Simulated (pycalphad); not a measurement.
# Phase fractions of Al-69.2Sn (wt.%)

Computed with pycalphad from the COST 507 light-alloy database (1999), at 1 atm. The data set is of 1999 and partly superseded. Amounts are mole fractions of atoms.

```json
[
 {"T (°C)": "607", "liquid": "1.000", "fcc": "-", "bct (Sn)": "-"},
 {"T (°C)": "527", "liquid": "0.504", "fcc": "0.496", "bct (Sn)": "-"},
 {"T (°C)": "447", "liquid": "0.408", "fcc": "0.592", "bct (Sn)": "-"},
 {"T (°C)": "367", "liquid": "0.370", "fcc": "0.630", "bct (Sn)": "-"},
 {"T (°C)": "287", "liquid": "0.352", "fcc": "0.648", "bct (Sn)": "-"},
 {"T (°C)": "207", "liquid": "-", "fcc": "0.659", "bct (Sn)": "0.341"},
 {"T (°C)": "127", "liquid": "-", "fcc": "0.661", "bct (Sn)": "0.339"}
]
```
